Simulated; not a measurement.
System: AlH2, charge -1, multiplicity 1. SMILES of the parent species: [AlH2]
Coordinates optimised at B3LYP-D3(BJ)/def2-TZVP:
```
Al
H 1 1.7032
H 1 1.7032 2 92.82
```
Charge -1, spin multiplicity 1.

Parts of the frozen-core correlation energy in 6-31G (hartree). Frozen orbitals: 5; correlated occupied orbitals by spin: 3 and 3; virtual: 9 and 9. No spin-orbit coupling. Non-relativistic. The restricted reference is unstable.

```csv
term,value
reference (HF),-242.98825
MP2 opposite-spin,…
MP2 same-spin,…
CCSD correlation,-0.05809
(T),…
FCI minus CCSD(T),-0.00037
T1 diagnostic,0.014
largest doubles amplitude,0.113
```

### Question
Fill in the missing entries.

### Answer

- MP2 opposite-spin, value: -0.03738
- MP2 same-spin, value: -0.00203
- (T), value: -0.00062
